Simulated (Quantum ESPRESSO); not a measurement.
Worked example: self-consistent single point of ZrO (F-43m, 2 atoms in the cell) in Quantum ESPRESSO

Method: LDA (PZ), GBRV 1.5 ultrasoft (LDA) pseudopotentials (plane waves; Quantum ESPRESSO).

Input as run:

```fortran
&control
  calculation = 'scf'
  prefix = 'zro'
  outdir = './out'
  pseudo_dir = './'
  tprnfor = .true.
  tstress = .true.
/
&system
  ibrav = 0
  nat = 2
  ntyp = 2
  ecutwfc = 40
  ecutrho = 320
  occupations = 'smearing'
  smearing = 'marzari-vanderbilt'
  degauss = 0.0073499
/
&electrons
  conv_thr = 1.0d-10
  mixing_beta = 0.5
/
ATOMIC_SPECIES
Zr    91.2240  zr_lda_v1.uspp.F.UPF
O     15.9990  o_lda_v1.2.uspp.F.UPF
ATOMIC_POSITIONS angstrom
Zr    0.0000000000    0.0000000000    0.0000000000
O     3.7699950000    3.7699950000    3.7699950000
K_POINTS automatic
15 15 15  0 0 0
CELL_PARAMETERS angstrom
   0.0000000000     2.5133300000     2.5133300000
   2.5133300000     0.0000000000     2.5133300000
   2.5133300000     2.5133300000     0.0000000000
```

Output (repeated stretches shortened):

```
     Message from routine setup:
     using ibrav=0 with symmetry is DISCOURAGED, use correct ibrav instead
     G-vector sticks info
     --------------------
     sticks:   dense  smooth     PW     G-vecs:    dense   smooth      PW
     Sum        1003     499    163                20827     7391    1363

     bravais-lattice index     =            0
     lattice parameter (alat)  =       6.7168  a.u.
     unit-cell volume          =     214.2768 (a.u.)^3
     number of atoms/cell      =            2
     number of atomic types    =            2
     number of electrons       =        18.00
     number of Kohn-Sham states=           13
     kinetic-energy cutoff     =      40.0000  Ry
     charge density cutoff     =     320.0000  Ry
     scf convergence threshold =      1.0E-10
     mixing beta               =       0.5000
     number of iterations used =            8  plain     mixing
     Exchange-correlation= SLA  PZ   NOGX NOGC
                           (   1   1   0   0   0   0   0)

     crystal axes: (cart. coord. in units of alat)
               a(1) = (   0.000000   0.707107   0.707107 )
               a(2) = (   0.707107   0.000000   0.707107 )
               a(3) = (   0.707107   0.707107   0.000000 )

     reciprocal axes: (cart. coord. in units 2 pi/alat)
               b(1) = ( -0.707107  0.707107  0.707107 )
               b(2) = (  0.707107 -0.707107  0.707107 )
               b(3) = (  0.707107  0.707107 -0.707107 )

     ./zr_lda_v1.uspp.F.UPF
     Pseudo is Ultrasoft + core correction, Zval = 12.0
     Using radial grid of  887 points,  6 beta functions with:
     Q(r) pseudized with  6 coefficients,  rinner =    1.200   1.200   1.200
                                                       1.200   1.200

     ./o_lda_v1.2.uspp.F.UPF
     Pseudo is Ultrasoft + core correction, Zval =  6.0
     Using radial grid of  737 points,  5 beta functions with:
     Q(r) pseudized with  8 coefficients,  rinner =    0.900   0.900   0.900
                                                       0.900   0.900

     atomic species   valence    mass     pseudopotential
     Zr               12.00    91.22400     Zr( 1.00)
     O                 6.00    15.99900     O ( 1.00)

     24 Sym. Ops. (no inversion) found

   Cartesian axes

     site n.     atom                  positions (alat units)
         1        Zr     tau(   1) = (   0.0000000   0.0000000   0.0000000  )
         2        O      tau(   2) = (   1.0606602   1.0606602   1.0606602  )

     number of k points=   120  Marzari-Vanderbilt smearing, width (Ry)=  0.0073

     Number of k-points >= 100: set verbosity='high' to print them.

     Dense  grid:    20827 G-vectors     FFT dimensions: (  40,  40,  40)

     Smooth grid:     7391 G-vectors     FFT dimensions: (  27,  27,  27)

     Initial potential from superposition of free atoms

     starting charge      17.9982, renormalised to      18.0000

     negative rho (up, down):  6.086E-02 0.000E+00

     Self-consistent Calculation

     iteration #  1     ecut=    40.00 Ry     beta= 0.50
     Davidson diagonalization with overlap
     ethr =  1.00E-02,  avg # of iterations =  2.0

     negative rho (up, down):  6.187E-02 0.000E+00

     total energy              =    -131.56126140 Ry
     estimated scf accuracy    <       0.52193804 Ry

     iteration #  2     ecut=    40.00 Ry     beta= 0.50
     Davidson diagonalization with overlap
     ethr =  2.90E-03,  avg # of iterations =  2.7

     negative rho (up, down):  6.200E-02 0.000E+00

     total energy              =    -131.68104382 Ry
     estimated scf accuracy    <       0.49928703 Ry

     iteration #  3     ecut=    40.00 Ry     beta= 0.50
     Davidson diagonalization with overlap
     ethr =  2.77E-03,  avg # of iterations =  2.0

     negative rho (up, down):  6.289E-02 0.000E+00

     total energy              =    -131.77025247 Ry
     estimated scf accuracy    <       0.00624288 Ry

   [... 6 blocks of this kind left out ...]

     iteration # 10     ecut=    40.00 Ry     beta= 0.50
     Davidson diagonalization with overlap
     ethr =  4.65E-11,  avg # of iterations =  2.1

     negative rho (up, down):  6.275E-02 0.000E+00

     total energy              =    -131.77169206 Ry
     estimated scf accuracy    <          1.6E-09 Ry

     iteration # 11     ecut=    40.00 Ry     beta= 0.50
     Davidson diagonalization with overlap
     ethr =  8.66E-12,  avg # of iterations =  1.9

     negative rho (up, down):  6.275E-02 0.000E+00

     End of self-consistent calculation

     Number of k-points >= 100: set verbosity='high' to print the bands.

     the Fermi energy is    12.8944 ev

!    total energy              =    -131.77169206 Ry
     estimated scf accuracy    <          2.7E-11 Ry
     smearing contrib. (-TS)   =      -0.00008638 Ry
     internal energy E=F+TS    =    -131.77160569 Ry

     The total energy is F=E-TS. E is the sum of the following terms:
     one-electron contribution =     -32.42240061 Ry
     hartree contribution      =      24.54421242 Ry
     xc contribution           =     -24.85637242 Ry
     ewald contribution        =     -99.03704508 Ry

     convergence has been achieved in  11 iterations

     negative rho (up, down):  6.275E-02 0.000E+00

     Forces acting on atoms (cartesian axes, Ry/au):

     atom    1 type  1   force =     0.00000000    0.00000000    0.00000000
     atom    2 type  2   force =     0.00000000   -0.00000000   -0.00000000

     Total force =     0.000000     Total SCF correction =     0.000000

     negative rho (up, down):  6.275E-02 0.000E+00
          total   stress  (Ry/bohr**3)                   (kbar)     P=     -111.26
  -0.00075631   0.00000000  -0.00000000         -111.26        0.00       -0.00
   0.00000000  -0.00075631  -0.00000000            0.00     -111.26       -0.00
  -0.00000000   0.00000000  -0.00075631           -0.00        0.00     -111.26

   JOB DONE.
```

The run converged in 11 iterations.

The starting cell comes from a database of computed structures (which also holds hypothetical and non-ambient phases and stackings), without a prior relaxation at this level. With a pressure of about -11 GPa the cell is away from its equilibrium volume at this level.
